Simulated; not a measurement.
# Relaxation of cell and atoms of Os (P6_3/mmc, 2 atoms in the cell) at several settings

```yaml
crystal:
  lattice:
    - [2.69176, 0.00000, 0.00000]
    - [-1.34588, 2.33113, 0.00000]
    - [0.00000, 0.00000, 4.24065]
  atoms:
    - { symbol: Os, position: [0.33333, 0.66667, 0.25000] }
    - { symbol: Os, position: [0.66667, 0.33333, 0.75000] }
```

Base: PBE run with an electronic-structure code. Its settings: basis.ecutwfc = 420 eV; kpoints.mp_grid.grid = 18 18 10; hamiltonian.xc = pbe; hamiltonian.pseudopotentials = {kind: paw} (the program's default PAW files); scf.occupations.method = cold; scf.occupations.width = 0.1 eV. Starting volume 13.30 Å³ per atom.

Each line gives the change from the base single point and the result:

- hamiltonian.dispersion: default → d3bj; relax: default → cell and atoms [DFT, PBE-D3BJ, plane waves, default PAW files]: pressure 0.00 GPa; final cell a = b = 2.7345 Å, c = 4.3279 Å, α = β = 90.00°, γ = 120.00°; final volume per atom 14.01 Å³; relaxation steps 8.
- hamiltonian.xc: pbe → pbesol; relax: default → cell and atoms [DFT, PBEsol, plane waves, default PAW files made with PBE]: pressure -0.03 GPa; final cell a = b = 2.727 Å, c = 4.315 Å, α = β = 90.00°, γ = 120.00°; final volume per atom 13.89 Å³; relaxation steps 6.

The starting cell comes from a database of computed structures (which also holds hypothetical and non-ambient phases and stackings), without a prior relaxation at this level. Its lattice was rescaled by a random factor within 2.5 % of one. Spin polarisation is off. The program's pressure includes its estimate of the finite-basis (Pulay) stress.

Keys are those of the program.
